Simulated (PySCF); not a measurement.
NaH, SMILES [NaH]. Atoms are numbered in the order given.

```xyz
2

Na     0.0000     0.0000    -0.1569
H      0.0000     0.0000     1.7264
```

Coordinates come from a PBE0-D3(BJ)/def2-TZVPD optimisation.

Level of theory: HF/pcSseg-2 (PySCF).

GIAO shieldings, no solvent; atoms alike by connectivity are averaged. δ = σ(ref) − σ: ¹H against TMS (σ = 31.98 ppm), references at their B3LYP-D3(BJ)/def2-TZVP geometries, non-relativistic.

Question: Estimate the chemical shifts. (An estimate is asked for; the answer gives what the named calculation found.)

Answer: 
```tsv
nucleus	atoms	count	δ (ppm)
¹H	H2	1	5.86
```
